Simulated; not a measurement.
# Quasi-harmonic thermodynamics of TaTe (hypothetical, Fm-3m), part 3 of 3

Aim: the lattice, expansion, heat capacity and bulk modulus of TaTe (hypothetical) as it warms. The crystal structure is hypothetical: it was made by swapping elements on a known structure type.

DFT PBE, scalar-relativistic, plane waves, PAW.

So far. Step 2 (A first coarse run): The start is under 140 GPa at this level and looks like a metal on this mesh. Step 5 (Relaxing to small residual forces and stress): The residual pressure is -3.1e-4 GPa, small enough for phonons.

**7. The quasi-harmonic study, q-mesh 4×4×4**

The study relaxes the crystal at several strains, solves the phonons on some of them and minimises the free energy at each temperature (static energy, vibrations, the electrons in a metal, and PV under a set pressure); the q-mesh sets how far the force constants reach.

File input.yaml:

```yaml
crystal:
  lattice:
    - [0.0, 2.8489580749, 2.8489580749]
    - [2.8489580749, 0.0, 2.8489580749]
    - [2.8489580749, 2.8489580749, 0.0]
  atoms:
    - { symbol: Ta, position: [0.0, 0.0, 0.0] }
    - { symbol: Te, position: [0.5, 0.5, 0.5] }
kpoints:
  mp_grid: { grid: [12, 12, 12] }
hamiltonian:
  xc: pbe
scf:
  occupations: { method: methfessel_paxton, width: 0.15 }
output:
  eigenvalues: true
phonons:
  method: dfpt
  qmesh: [4, 4, 4]
  temperatures: { t_max: 800.0, t_step: 50 }
  thermal_expansion: {}
```

On the command line:

```
dft run input.yaml --threads 4 --pin off --max-ram 8192MiB --backend cpu --events-out ev --progress --plain --runs-dir out
```

Numbers of over 12 decimals in the logs are rounded to 6 here.

The log of the run:

```text
The last accepted step is kept in <dir> (removed where the run ends without a failure and the disk answers)
Engine: dft, aarch64-unknown-linux-gnu
Pseudopotentials: kind: paw
Pseudopotential: Ta, paw, valence charge 13, recommended cutoff 420 eV (normal), Ta.paw
Pseudopotential: Te, paw, valence charge 16, recommended cutoff 420 eV (normal), Te.paw
Functional definition: PBE
  parameter kappa = 0.804
  parameter beta = 0.066725
  exchange = pbe_x(kappa = kappa, mu = beta*pi^2/3)
  correlation = pbe_c(beta = beta)
Crystal: 2 atoms, lattice volume = 46.247 Å³
Basis set: ecut = 487.2 eV, 1139 PW (Γ), exchange–correlation on 60×60×60 points (8 copies of the dense FFT grid, shifted against one another)
Bands: 19, of which v1, the nominal top of the filled ones, is band 15 counted from 1 (14 counted from 0)
Symmetry: 48 space group operations
Space group: Fm-3m (ITA 225), of the structure as read, at distance tolerance 3.6e-5 Å
k-points: 72 of 1728
Non-local potential: Ta, projectors of the file, l = 0: 3, l = 1: 2, l = 2: 2, l = 3: 1
Non-local potential: Te, projectors of the file, l = 0: 2, l = 1: 2, l = 2: 2, l = 3: 2
PAW form: soft (Blöchl's): semilocal exchange-correlation on the pseudo side does not see the compensation charge
PAW one-centre angular grid: Ta, 590 points (default); XC on 64 Gauss nodes
PAW one-centre angular grid: Te, 590 points (default); XC on 64 Gauss nodes
Initial density: superposition of atomic densities (neutral atoms: chi_scale 0, normalization atom), corrected by the library's trained network
Initial wavefunctions: pseudopotential atomic-orbital guess
Functional: x = pbe(κ = 0.804, μ = 0.219515), c = pbe(β = 0.066725)
SCF iter   1: F=—  HF=-16910.594354 eV  |F-HF|=—  |Δ(HF+E_count)|=         —  Δρ=2.13e-3  dr2=1.24e-3  ethr=1.77e-3  ⟨swp⟩=5.2  Hψ=6788  notcnv=0
preconditioner: auto → Kerker (q_TF=auto, 2.524 Å⁻¹)  [metal: Δε(μ)=0.004 eV  Ē_g=7.266 eV  σ=0.150 eV  W_gap=0.02  n_scr=14 (ndim 8)  ℏωp=18.1 eV  f_vac=0.000  D(μ)=3.84/eV (n_scr^D=58)]
SCF iter   2: F=—  HF=-16910.594519 eV  |F-HF|=—  |Δ(HF+E_count)|=   1.66e-4  S|Δr|=    0.00e0  Δρ=1.34e-3  dr2=4.87e-4  ethr=4.27e-6  ⟨swp⟩=2.2  Hψ=2909  notcnv=0
SCF iter   3: F=—  HF=-16910.594840 eV  |F-HF|=—  |Δ(HF+E_count)|=   3.21e-4  S|Δr|=    0.00e0  Δρ=2.93e-4  dr2=3.24e-5  ethr=1.68e-6  ⟨swp⟩=2.0  Hψ=2361  notcnv=0
SCF iter   4: F=—  HF=-16910.594816 eV  |F-HF|=—  |Δ(HF+E_count)|=   2.45e-5  S|Δr|=    0.00e0  Δρ=1.47e-4  dr2=8.18e-6  ethr=1.12e-7  ⟨swp⟩=2.0  Hψ=2110  notcnv=0
SCF iter   5: F=—  HF=-16910.594812 eV  |F-HF|=—  |Δ(HF+E_count)|=   3.94e-6  S|Δr|=    0.00e0  Δρ=3.87e-5  dr2=5.94e-7  ethr=2.82e-8  ⟨swp⟩=2.0  Hψ=2318  notcnv=0
[...]
Free energy (F): -16910.594811 eV
Harris-Foulkes:  -16910.594811 eV  (|F-HF|=3.64e-12)
Internal energy: -16910.591262 eV  (E = F + TS)
E sigma→0 (E₀):  -16910.593924 eV
Entropy (-TS):   -0.003549 eV (-1.774 meV/atom)
Fermi energy:    15.496507 eV
--- Per-component energies (eV) ---
  E_band       = -340.909511
  E_kinetic    = 548.153570
  E_local      = -1661.085021  (includes V_loc(G=0)·N_el)
  E_nonlocal   = -294.831324
  E_hartree    = 934.673945
  E_xc         = -342.238549
  E_vxc        = -307.765771  (∫ρ·V_xc dr)
  E_paw        = -13060.256104  (= ΣΔE_a)
  E_vpaw       = -494.728932  (= ΣTr[D̂ρ^β])
  E_aug_tail   = 0.000049  (compensation charges beyond the density's cutoff)
  E_ewald      = -3035.007829
  E_smearing   = -0.003549  (= −TS)
  E_closure    = -0.000000  (closes the sum)
  Σ components = -16910.594811   (vs F -16910.594811, Δ=0.00e0)
--- Forces (eV/Å), atoms counted from 1 ---
  atom   1  Ta    -0.00000000     0.00000000     0.00000000
  atom   2  Te     0.00000000    -0.00000000     0.00000000
  max |Σ_I F_I| component: 3.05e-29 eV/Å
--- Stress (GPa, compression-positive) ---
       -0.003072      -0.000000       0.000000
       -0.000000      -0.003072       0.000000
        0.000000       0.000000      -0.003072
  P = ⅓ Tr σ = -0.0031 GPa (-0.031 kbar)
--- Band table (eV; the first three rows and the last of 72) ---
  k-point 0: bands = [... 11 lower, 13.7001, 13.7001, 14.0460, 14.0460, 14.0460, 14.5056, 14.5056, 17.4655]
  k-point 1: bands = [... 11 lower, 13.0077, 13.0077, 14.1891, 14.1891, 14.4783, 15.2670, 15.2670, 18.0602]
  k-point 2: bands = [... 11 lower, 12.2029, 12.2029, 14.4381, 14.4381, 14.7097, 16.4400, 16.4400, 19.2890]
  k-point 71: bands = [... 11 lower, 10.0481, 10.0481, 15.2639, 15.4261, 15.4261, 16.5956, 17.1073, 21.6931]
── thermal expansion: 3 new cells, 3 in all ──
thermal expansion: relaxation of cell 2
thermal expansion: relaxation of cell 3
── thermal expansion: 2 new cells, 5 in all ──
thermal expansion: relaxation of cell 4
thermal expansion: lower-state search of cell 4
thermal expansion: electrons of cell 4
thermal expansion: phonons of cell 4
WARN: thermal expansion: vibrations_at_or_below_zero in the phonons of 1 cell: 4
this run last wrote the structure of step 1 to <dir>
--- Relaxed structure (1 steps of the walk, 1 accepted, 0 SCFs on fresh bases) ---
  F+E_penalty+E_count = -16910.59481121 eV   max|allowed force component| = 1.946e-29 eV/Å
  atoms:
    - { symbol: Ta, position: [0.0, 0.0, 0.0] }
    - { symbol: Te, position: [0.5, 0.5, 0.5] }
--- Thermal expansion: 5 cells in 2 rounds, 0 GPa ---
  no lower state was reached at cell 4; its state was not examined: fill_not_monotonic
  not told: vibrations stand at or below zero in cell 4 (2.391 modes a cell, the lowest at -134.9 cm⁻¹): the crystal is at no minimum there, or its k-points are too few: type the crystal that it becomes, another pressure, or a denser kpoints.mp_grid, in a new run
  vibrations_at_or_below_zero in the phonons of 1 cell: 4
Error: vibrations stand at or below zero in cell 4 (2.391 modes a cell, the lowest at -134.9 cm⁻¹): the crystal is at no minimum there, or its k-points are too few: type the crystal that it becomes, another pressure, or a denser kpoints.mp_grid, in a new run
[key lines of the parts left out:]
SCF converged after 9 iterations
```

The job ended after 9.5 min (4 threads of Arm Neoverse V2, shared host; peak memory 4.2 GiB).

The run ended with an error.

The program's message: “vibrations stand at or below zero in cell 4 (2.391 modes a cell, the lowest at -134.9 cm⁻¹): the crystal is at no minimum there, or its k-points are too few: type the crystal that it becomes, another …”

**8. Phonons of the refused cell**

The study refused this cell, so its phonons are run alone to see which modes are imaginary.

input.yaml, the sections that differ from step 7:

```yaml
phonons:
  method: dfpt
  qmesh: [4, 4, 4]
  temperatures: { t_max: 1000, t_step: 50 }
  qpath:
    path:
      - [[0.0, 0.0, 0.0], [0.5, 0.0, 0.5], [0.625, 0.25, 0.625]]
      - [[0.375, 0.375, 0.75], [0.0, 0.0, 0.0], [0.5, 0.5, 0.5], [0.5, 0.25, 0.75], [0.5, 0.0, 0.5]]
    npoints: 10
# crystal, kpoints, hamiltonian, scf, output: as in step 7
```

The log of the run:

```text
[...]
Crystal: 2 atoms, lattice volume = 46.247 Å³
Basis set: ecut = 420 eV, 893 PW (Γ), exchange–correlation on 54×54×54 points (8 copies of the dense FFT grid, shifted against one another)
Bands: 19, of which v1, the nominal top of the filled ones, is band 15 counted from 1 (14 counted from 0)
Symmetry: 48 space group operations
k-points: 72 of 1728
[...]
SCF iter   1: F=—  HF=-16910.592969 eV  |F-HF|=—  |Δ(HF+E_count)|=         —  Δρ=2.10e-3  dr2=1.23e-3  ethr=1.77e-3  ⟨swp⟩=5.2  Hψ=6704  notcnv=0
[...]
SCF iter   9: F=-16910.593398 eV  HF=-16910.593398 eV  |F-HF|=3.64e-12  |Δ(HF+E_count)|=  1.09e-11  S|Δr|=    0.00e0  Δρ=3.27e-8  dr2=4.64e-13  ethr=1.00e-12  ⟨swp⟩=6.3  Hψ=6025  notcnv=0
SCF 1 converged in 9 iterations: F = -16910.593398 eV  dr2 = 4.64e-13
[...]
phonons: the bands overlap, so this run is a metal and interpolates without the dipole-dipole term. If the crystal is really an insulator or semiconductor, its LO-TO splitting is missing
NSCF: frozen V_eff on 72 k-points
[...]
DFPT response loops at q = (0, 0, 0) (fractional): preconditioner auto → Kerker (q_TF=auto, 2.524 Å⁻¹) (partly filled bands, converged f_vac=0.000); β = 1.00, the filter's whole step (`scf.mixing.beta` (0.50) is not read by the response loops under this deck's `scf.mixing.preconditioner`; to damp them name `kerker` or `kerker_dos`, under which they read `scf.mixing.beta`, and type it under 1.00, their step now; both keys bind the ground state too); Broyden in place of MSR1
[...]
SCF converged after 9 iterations
[...]
Free energy (F): -16910.593398 eV
[...]
Internal energy: -16910.589850 eV  (E = F + TS)
E sigma→0 (E₀):  -16910.592511 eV
Entropy (-TS):   -0.003549 eV (-1.774 meV/atom)
Fermi energy:    15.496681 eV
[...]
--- Band table (eV; the first three rows and the last of 72) ---
  k-point 0: bands = [... 11 lower, 13.7002, 13.7002, 14.0461, 14.0461, 14.0461, 14.5059, 14.5059, 17.4660]
  k-point 1: bands = [... 11 lower, 13.0078, 13.0078, 14.1892, 14.1892, 14.4785, 15.2672, 15.2672, 18.0606]
  k-point 2: bands = [... 11 lower, 12.2029, 12.2029, 14.4382, 14.4382, 14.7098, 16.4402, 16.4402, 19.2893]
  k-point 71: bands = [... 11 lower, 10.0482, 10.0482, 15.2642, 15.4262, 15.4262, 16.5957, 17.1075, 21.6933]
--- Phonons (Γ-DFPT): 2 representative perturbations + reference (Σ response iterations 6) ---
  ASR residual: 5.265e-5 → 0.000e0 eV/Å²; symmetrization residual: 1.120e-5 eV/Å²
  ASR residual per site (eV/Å²): 5.27e-5 1.39e-5
  Γ frequencies (cm⁻¹): 0.00 0.00 0.00 103.58 103.58 103.58
--- Phonons (arbitrary-q DFPT): 8 irreducible q on the 4×4×4 mesh ---
  q = [0.0000, 0.0000, 0.0000] (star 1, of the zone-centre solve; hermiticity 7.59e-6, symmetrization 1.30e-11): -0.00 -0.00 0.00 103.58 103.58 103.58
  q = [0.0000, 0.0000, 0.2500] (star 8, 2 solved perturbations on 936 of 1728 k-point pairs; hermiticity 1.40e-5, symmetrization 4.05e-12): -40.94 42.83 42.83 116.25 116.25 127.42
[...]
q = [0.0000, 0.2500, 0.2500] (star 6, 4 solved perturbations in 1608 linear systems a pass and spin channel, the states on 510 of 1728 k-point pairs; hermiticity 7.66e-6, symmetrization 6.99e-13): -70.57 -70.57 -65.00 100.03 100.03 138.84
[...]
sum rule: each row above includes the acoustic sum rule's correction from the zone centre's row sums; it moved no ω² by more than (0.28 cm⁻¹)²
  mesh force constants: q→R imaginary residual 9.50e-18; ASR residual 5.265e-5 → 0.000e0 eV/Å²; symmetrization residual 3.553e-15 eV/Å²
  interpolated dispersion: 62 rows × 6 modes
  density of states and harmonic sums: on the 20×20×20 q-mesh, interpolated from the force constants of a 4×4×4 supercell (no non-analytic term)
  largest difference from the sums on the solved wave vectors: F 2.99e-2 eV, S 4.06e-5 and C_V 1.07e-5 eV/K
  zero-point energy: 0.024845 eV/cell   skipped modes (ω ≤ 0): 634, of them read as no rigid motion or as one in doubt: 631 (2.561e0 modes/cell left out, lowest -134.93 cm⁻¹)   left out of the sums: 4.27e-1 of the cell's modes: C_V's classical limit lies that fraction below 3 k_B per atom; for a crystal, a wire or a layer, F and S can be off by more, and a phonons.interpolated_qmesh denser along its periods is the remedy for the sampling
```

It took 5.7 min on 4 threads; peak memory 3.5 GiB.

This step gave:

```yaml
gamma_frequencies: 0, 0, 0, 103.6, 103.6, 103.6 cm⁻¹ (negative: imaginary)
lowest_frequency_on_the_path: -134.9 cm⁻¹
point_group: m-3m
highest_frequency: 152.4 cm⁻¹
```

No LO-TO term. The phonon branches at the labelled points (cm⁻¹):

```
    point  branch 1  branch 2  branch 3  branch 4  branch 5  branch 6
        Γ         0         0         0       104       104       104
  halfway       -71       -71       -65       100       100       139
        X      -135       -94       -94       118       118       144
  halfway      -130       -93       -91       124       125       143
        U      -121       -90       -81       134       137       137
jump to K      -121       -90       -81       134       137       137
  halfway       -80       -40        57       106       117       132
        Γ         0         0         0       104       104       104
  halfway       -41        43        43       116       116       127
        L       -71        34        34       126       126       141
  halfway       -97       -84       -16       132       136       142
        W      -124      -124       -55       129       130       130
  halfway      -129      -106       -78       124       128       141
        X      -135       -94       -94       118       118       144
```

The phonon branches as a text plot (rows in cm⁻¹):

```
    146 |       *********  **                   *******       ***
    134 |      *        *********            ***   ***********
    122 |    **     ****    *  *****       *********       ******
    110 | ***    ***         *********   ****
     98 |** *****                    ****
     86 |
     75 |
     63 |                       **
     51 |                         **
     39 |  **                  *    *      *******
     27 | *                         *    **       ***
     15 |                         ** *  **           *
      3 |*                            **
     -9 | *                  **      *    *
    -21 |  * **                  *  *              *  *
    -33 |                                  *           *
    -45 |   *               *   * **        *       *   *
    -57 |    **                * *           **          ***
    -69 |      *           * **                ***** *      **
    -81 |       ****     ****   *                   * *       *
    -93 |       *   *******    *                     ***       **
   -105 |        *          ***                        **    **
   -117 |                 **                            ** **
   -129 |         ********                                *******
         Γ           X  U|K            Γ         L        W     X
```

Tetrahedra on 20 20 20, mean over bins of 5 cm⁻¹. The phonon density of states by wavenumber; read off at these points:

| wavenumber (cm⁻¹) | phonon density of states (1/cm⁻¹/cell) |
| --- | --- |
| -138 | 0 |
| -122 | 0.0148 |
| -108 | 0.0222 |
| -98 | 0.0273 |
| -82 | 0.0333 |
| -68 | 0.0273 |
| -52 | 0.0231 |
| -42 | 0.0185 |
| -28 | 0.0115 |
| -12 | 0.00594 |
| 2 | 0.00526 |
| 12 | 0.00515 |
| 28 | 0.00734 |
| 42 | 0.00975 |
| 58 | 0.00239 |
| 68 | 0 |
| 82 | 0 |
| 98 | 1.0e-5 |
| 112 | 0.0414 |
| 122 | 0.0675 |
| 132 | 0.102 |
| 138 | 0.046 |
| 142 | 0.0822 |
| 152 | 0.0127 |

No LO-TO term. Modes at Γ, with each element's share of the kinetic energy:

```
mode  frequency (cm⁻¹)  symmetry  Ta %  Te %
   1               0.0       T1u    59    41
   2               0.0       T1u    59    41
   3               0.0       T1u    59    41
   4             103.6       T1u    41    59
   5             103.6       T1u    41    59
   6             103.6       T1u    41    59
```

Displacements in mode 5 (103.6 cm⁻¹), the largest set to 1:
```
Ta1  0.00 -0.71 -0.38
Te2  0.00  1.00  0.54
```

Lowest modes at the softest wavevector of the mesh; phase exp(i q.(R + tau)). The modes at q = (0.500, 0.000, 0.500) (shares of kinetic energy by element, %) (negative means imaginary):

```
mode  frequency (cm⁻¹)  Ta %  Te %
   1            -134.9    77    23
   2             -93.6    72    28
   3             -93.6    72    28
   4             117.8    28    72
   5             117.8    28    72
   6             144.4    23    77
```

Displacements in mode 1 (-134.9 cm⁻¹), the largest set to 1, in the home cell:
```
Ta1 0.00 1.00 0.00
Te2 0.00 0.66 0.00
```

Displacements in mode 3 (-93.6 cm⁻¹), the largest set to 1, in the home cell:
```
Ta1  0.00  0.00  1.00
Te2  0.00  0.00 -0.75
```

The modes has structure finer than the step of the table below, so its rows give means over 10 cm⁻¹, whole bins alone (the curve runs from -144 to 167 cm⁻¹). Peaks (cm⁻¹: height): Ta -85.2: 0.0276, -73.5: 0.0299, -53.9: 0.0246, -40.2: 0.0197, 51.7: 0.0131, 129.9: 0.0136; Te 129.9: 0.0929, 141.6: 0.0637.

Phonopy on the run's constants, 17x17x17 mesh, Gaussian sigma 2.2 cm⁻¹. Modes against wavenumber; means over each step; values in 1/cm⁻¹/cell:

```csv
wavenumber (cm⁻¹),Ta,Te
-130,0.00468,0.00144
-120,0.0125,0.00391
-110,0.0162,0.00510
-100,0.0194,0.00594
-90,0.0252,0.00721
-80,0.0258,0.00653
-70,0.0255,0.00529
-60,0.0203,0.00372
-50,0.0181,0.00256
-40,0.0179,0.00244
-30,0.0113,0.00129
-20,0.00502,9.3e-4
-10,0.00398,4.6e-4
0,0.00126,1.2e-4
10,0.00532,6.1e-4
20,0.00824,8.5e-4
30,0.00701,5.9e-4
40,0.00872,6.1e-4
50,0.0108,6.0e-4
60,0.00217,7.6e-5
70,2.7e-6,0
80,0,0
90,4.6e-6,7.8e-6
100,0.00337,0.00695
110,0.0105,0.0303
120,0.0108,0.0497
130,0.0126,0.0813
140,0.00799,0.0570
150,0.00493,0.0241
160,1.2e-4,4.7e-4
```

The lowest solved frequency is -135 cm⁻¹, so the cell is unstable here and gives no valid free energy.

**9. What came out**

```json
{
  "lowest frequency at the solved wavevectors": "-135 cm⁻¹"
}
```

What this shows: With imaginary harmonic modes at the relaxed cell the quasi-harmonic free energy is undefined, so no expansion is obtained for this phase at this level. The softest solved mode is 135i cm⁻¹ at q = (0, -0.5, -0.5), and 7 of 8 solved wavevectors carry a mode beyond 8i cm⁻¹. In a metal soft modes also hang on the k-mesh and the smearing, which were not converged here.

[Logs are printed without paths, hosts, clocks, repeated set-up lines and the standing remarks that a program may print on its own settings, such as how far it seeks lower states.]

[Hosts, paths, dates, database ids (printed as entryN), source tags and the programs' standing remarks are cut or masked in the printed files.]

[A step with changed settings may run another functional than the one named; its input shows which.]

[Pressures of single members of a volume series are the stress at the run's cutoff; with an incomplete basis they can lie off −dE/dV of the same runs, and they are not shown converged.]
